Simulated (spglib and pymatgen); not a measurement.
Space group R-3m, hexagonal axes (No. 166); a = 4.215 Å, b = 4.215 Å, c = 40.915 Å, α = 90.00°, β = 90.00°, γ = 120.00°

| atom | site | symmetry | x | y | z |
|---|---|---|---|---|---|
| Bi | 6c | 3m | 0.0000 | 0.0000 | 0.4257 |
| Pb | 3a | -3m | 0.0000 | 0.0000 | 0.0000 |
| Se | 6c | 3m | 0.0000 | 0.0000 | 0.1293 |
| Se | 6c | 3m | 0.0000 | 0.0000 | 0.2880 |

Question: Expand the sites to the full conventional cell.

Answer: 21 atoms, in fractional coordinates:

```
atom       x       y       z
----  ------  ------  ------
Bi    0.0000  0.0000  0.4257
Bi    0.0000  0.0000  0.5743
Bi    0.3333  0.6667  0.0924
Bi    0.3333  0.6667  0.2410
Bi    0.6667  0.3333  0.7590
Bi    0.6667  0.3333  0.9076
Pb    0.0000  0.0000  0.0000
Pb    0.3333  0.6667  0.6667
Pb    0.6667  0.3333  0.3333
Se    0.0000  0.0000  0.1293
Se    0.0000  0.0000  0.8707
Se    0.3333  0.6667  0.5374
Se    0.3333  0.6667  0.7960
Se    0.6667  0.3333  0.2040
Se    0.6667  0.3333  0.4626
Se    0.0000  0.0000  0.2880
Se    0.0000  0.0000  0.7120
Se    0.3333  0.6667  0.3787
Se    0.3333  0.6667  0.9547
Se    0.6667  0.3333  0.0453
Se    0.6667  0.3333  0.6213
```

Structure: Materials Project mp-675543, relaxed with DFT. (spglib and pymatgen; tolerance 0.01 Å.)
